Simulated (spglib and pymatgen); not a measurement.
## Nd(MnSi)$_{2}$ in I4/mmm

```cif
data_Mn4Nd2Si4
_chemical_formula_sum 'Nd2 Mn4 Si4'
_space_group_name_H-M_alt 'I4/mmm'
_space_group_IT_number 139
_space_group_name_Hall '-I 4 2'
_cell_length_a 3.95950
_cell_length_b 3.95950
_cell_length_c 10.68201
_cell_angle_alpha 90.000
_cell_angle_beta 90.000
_cell_angle_gamma 90.000
loop_
_atom_site_label
_atom_site_type_symbol
_atom_site_symmetry_multiplicity
_atom_site_Wyckoff_symbol
_atom_site_fract_x
_atom_site_fract_y
_atom_site_fract_z
_atom_site_occupancy
Nd1 Nd 2 a 0.00000 0.00000 0.00000 1
Mn1 Mn 4 d 0.00000 0.50000 0.25000 1
Si1 Si 4 e 0.00000 0.00000 0.37915 1
```

### Question
What layers does a cut along (101) meet, and what is the surface unit cell?

### Answer
Surface mesh 3.959 Å × 6.030 Å, angle 109.2°, area 22.55 Å². The stacking repeats (up to a lateral shift) every 3.713 Å. Layers (atoms within 0.1 Å grouped), per mesh:

```
layer  height (Å)  atoms  gap to next (Å)
-----  ----------  -----  ---------------
1            0.00     Mn             0.48
2            0.48     Si             0.90
3            1.38     Si             0.48
4            1.86     Mn             0.93
5            2.78     Nd             0.93
```

The structure is the DFT-relaxed one (GGA, GGA+U or r2SCAN) of Materials Project entry mp-3018. (spglib and pymatgen; tolerance 0.01 Å.)
